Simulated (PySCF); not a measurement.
Gas-phase reaction: HfCl4 + 3 OH = HfCl3OH + H2O + ClO

Energies from PySCF, thermal terms from the rigid-rotor harmonic-oscillator model, ideal gas at 1 bar. † marks an energy on the PBE0/def2-TZVP geometry and frequencies; other levels use their own. Open shells (unrestricted): OH (multiplicity 2, electronic degeneracy 4), ClO (multiplicity 2, electronic degeneracy 4); the rest are closed-shell singlets. Spin-orbit splitting is ignored; it lowers the true energy and changes the entropy of OH, ClO. Hf: scalar-relativistic def2 core potential, no spin-orbit coupling. HfCl3OH: computed as isolated molecules; such fragments, hydroxides, amides, oligomers or adducts are transient or little studied in the gas. The harmonic model lacks anharmonicity and excited electronic states, which grow with temperature; levels with a mode under 35 cm⁻¹ are left out. Soft modes under 120 cm⁻¹ make the harmonic entropy rough for HfCl4, HfCl3OH.

```csv
level,"ΔE electronic, kJ","ΔH°(298 K), kJ","ΔS°(298 K), J/K","ΔG°(600 K), kJ"
BLYP/def2-TZVP†,-426,-407,-122,-333
M06-2X/def2-TZVP†,-400,-381,-122,-307
PBE/def2-SVP,-446,-427,-124,-352
PBE0/def2-QZVP†,-395,-377,-122,-303
PBE0/def2-SVP†,-375,-357,-122,-283
PBE0/def2-TZVP,-391,-373,-122,-299
r2SCAN/def2-TZVP†,-389,-371,-122,-297
LDA/def2-TZVP†,-585,-567,-122,-493
ωB97M-V/def2-TZVP†,-402,-384,-122,-310
ωB97X-V/def2-TZVP†,-400,-382,-122,-308
```
ΔH° is lowest at LDA/def2-TZVP† and highest at PBE0/def2-SVP†. No reference value is set beside these.
